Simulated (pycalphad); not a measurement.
An equivalent pycalphad script:

```python
from pycalphad import Database, equilibrium, calculate, variables as v
import numpy as np
db = Database('COST507.tdb')
comps = ['W', 'AL', 'VA']
phases = ['AL12W', 'AL2W', 'AL4W', 'AL5W', 'AL77W23', 'AL7W3', 'BCC_A2', 'FCC_A1', 'LIQUID']
eq = equilibrium(db, comps, phases, {v.X('AL'): 0.0243, v.T: np.arange(3050, 499, -50), v.P: 101325, v.N: 1}, output=['HM', 'SM'])
```

All values are pycalphad results on the COST 507 light-alloy database (1999) (1 atm), not direct measurements. No gas phase is included, though pure Al would boil below 2777 °C. These are 1990s assessments: newer ones move some temperatures and phases. Phase fractions are per mole of atoms.

Results at three of the temperatures:

```
T = 2950.00 K, P = 101325 Pa, N = 1 mol of atoms
G = -208022 J/mol, H = 81653 J/mol, S = 98.19 J/(mol K)  (SER reference)
chemical potentials (J/mol): W -207098, Al -245132
phase             fraction       x(W)      x(Al)
BCC_A2              1.0000     0.9757     0.0243
```

```
T = 1850.00 K, P = 101325 Pa, N = 1 mol of atoms
G = -108691 J/mol, H = 42806 J/mol, S = 81.89 J/(mol K)  (SER reference)
chemical potentials (J/mol): W -108082, Al -133146
phase             fraction       x(W)      x(Al)
BCC_A2              1.0000     0.9757     0.0243
```

```
T = 1350.00 K, P = 101325 Pa, N = 1 mol of atoms
G = -69996 J/mol, H = 27913 J/mol, S = 72.52 J/(mol K)  (SER reference)
chemical potentials (J/mol): W -69532, Al -88604
phase             fraction       x(W)      x(Al)
BCC_A2              1.0000     0.9757     0.0243
```

Changes of the phase set, refined by bisection:

```csv
T (°C),phases above,phases below
237.2,bcc,AL4W + bcc
```

Database names, with the compositions (at.%) that they take in these runs: AL4W: Al 80 W 20. BCC_A2 is bcc.
